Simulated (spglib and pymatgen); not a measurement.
Total pair distribution g(r) of the ideal crystal, all pairs weighted alike, broadened by a Gaussian of σ = 0.08 Å:

```csv
r (Å),g(r)
1.6,0.00
1.7,0.05
1.8,0.55
1.9,1.80
2.0,3.15
2.1,2.87
2.2,0.84
2.3,0.07
2.4,0.00
2.5,0.01
2.6,0.23
2.7,1.15
2.8,2.31
2.9,2.69
3.0,2.19
3.1,1.17
3.2,0.51
3.3,0.24
3.4,0.37
3.5,1.01
3.6,1.29
3.7,0.93
3.8,0.45
3.9,0.43
4.0,0.74
4.1,0.66
4.2,0.43
4.3,0.81
4.4,1.12
4.5,1.68
4.6,1.84
4.7,1.51
4.8,1.26
4.9,1.41
5.0,1.82
5.1,1.44
5.2,0.82
5.3,0.41
5.4,0.18
5.5,0.20
5.6,0.40
5.7,0.63
5.8,0.79
5.9,0.78
6.0,0.84
```

Problem. Which structure gives this pair distribution?
A. Ti4Bi2O11, C2/m (No. 12), a = 14.7243 Å, b = 3.7821 Å, c = 10.1587 Å, α = γ = 90.00°, β = 132.78°
B. Na4Ti5O12, P-3 (No. 147), a = b = 5.3154 Å, c = 9.5436 Å, α = β = 90.00°, γ = 120.00°
C. NaTi8O13, R-3, hexagonal axes (No. 148), a = b = 7.7227 Å, c = 14.0092 Å, α = β = 90.00°, γ = 120.00°
D. Na2Ti9O19, C2/m (No. 12), a = 12.2919 Å, b = 3.8090 Å, c = 15.7982 Å, α = γ = 90.00°, β = 104.74°

Solution. C, NaTi8O13, R-3, hexagonal axes (No. 148), a = b = 7.7227 Å, c = 14.0092 Å, α = β = 90.00°, γ = 120.00°

Other candidates: Ti4Bi2O11, DFT-relaxed, Materials Project mp-28962; Na4Ti5O12, DFT-relaxed, Materials Project mp-555678; Na2Ti9O19, DFT-relaxed, Materials Project mp-650929.

Coordinates from mp-28649 of the Materials Project (computed, not measured). By spglib and pymatgen, symprec 0.01 Å.
